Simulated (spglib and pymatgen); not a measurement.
# RbMoPClO5 in P4/nmm

Space group P4/nmm, origin choice 1 (No. 129); a = 6.574 Å, b = 6.574 Å, c = 7.638 Å, α = 90.00°, β = 90.00°, γ = 90.00°

| atom | site | symmetry | x | y | z |
|---|---|---|---|---|---|
| Rb | 2b | -4m2 | 0.5000 | 0.5000 | 0.5000 |
| Mo | 2c | 4mm | 0.5000 | 0.0000 | 0.0907 |
| P | 2a | -4m2 | 0.0000 | 0.0000 | 0.0000 |
| Cl | 2c | 4mm | 0.5000 | 0.0000 | 0.4326 |
| O | 8i | .m. | 0.1869 | 0.0000 | 0.1238 |
| O | 2c | 4mm | 0.0000 | 0.5000 | 0.1322 |

Expand the sites to the full conventional cell.

18 atoms, in fractional coordinates:

```csv
atom,x,y,z
Rb,0.0000,0.0000,0.5000
Rb,0.5000,0.5000,0.5000
Mo,0.0000,0.5000,0.9093
Mo,0.5000,0.0000,0.0907
P,0.0000,0.0000,0.0000
P,0.5000,0.5000,0.0000
Cl,0.0000,0.5000,0.5674
Cl,0.5000,0.0000,0.4326
O,0.0000,0.1869,0.8762
O,0.0000,0.8131,0.8762
O,0.1869,0.0000,0.1238
O,0.3131,0.5000,0.8762
O,0.5000,0.3131,0.1238
O,0.5000,0.6869,0.1238
O,0.6869,0.5000,0.8762
O,0.8131,0.0000,0.1238
O,0.0000,0.5000,0.1322
O,0.5000,0.0000,0.8678
```

Structure: Materials Project mp-555152, relaxed with DFT. (spglib and pymatgen; tolerance 0.01 Å.)
